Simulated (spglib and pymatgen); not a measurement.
Tm₃(P₃Pd₁₀)₂: a form to analyse

Space group Fm-3m (No. 225); a = b = c = 12.1527 Å, α = β = γ = 90.00°

```json
[
 {"atom": "Tm", "site": "8c", "symmetry": "-43m", "x": "0.2500", "y": "0.2500", "z": "0.2500"},
 {"atom": "Tm", "site": "4b", "symmetry": "m-3m", "x": "0.5000", "y": "0.5000", "z": "0.5000"},
 {"atom": "P", "site": "24e", "symmetry": "4m.m", "x": "0.0000", "y": "0.0000", "z": "0.2368"},
 {"atom": "Pd", "site": "32f", "symmetry": ".3m", "x": "0.1163", "y": "0.1163", "z": "0.1163"},
 {"atom": "Pd", "site": "48i", "symmetry": "m.m2", "x": "0.1724", "y": "0.1724", "z": "0.5000"}
]
```

Q: Which reflections appear in the electron diffraction pattern down [1 -1 0]?

A: one of each Friedel pair, out to 0.49 1/Å (kinematic intensities, thin crystal, no double diffraction; above 0.5 % of the strongest):

```
hkl     g (1/Å)  d (Å)  I (%)
------  -------  -----  -----
113       0.273  3.664    0.9
1 1 -3    0.273  3.664    0.9
222       0.285  3.508    0.8
2 2 -2    0.285  3.508    0.8
224       0.403  2.481     13
2 2 -4    0.403  2.481     13
333       0.428  2.339    100
3 3 -3    0.428  2.339    100
115       0.428  2.339     26
1 1 -5    0.428  2.339     26
440       0.465  2.148     52
442       0.494  2.025    2.5
4 4 -2    0.494  2.025    2.5
006       0.494  2.025     29
```

Coordinates from mp-1208086 of the Materials Project (computed, not measured). Analysis: spglib and pymatgen, 0.01 Å.
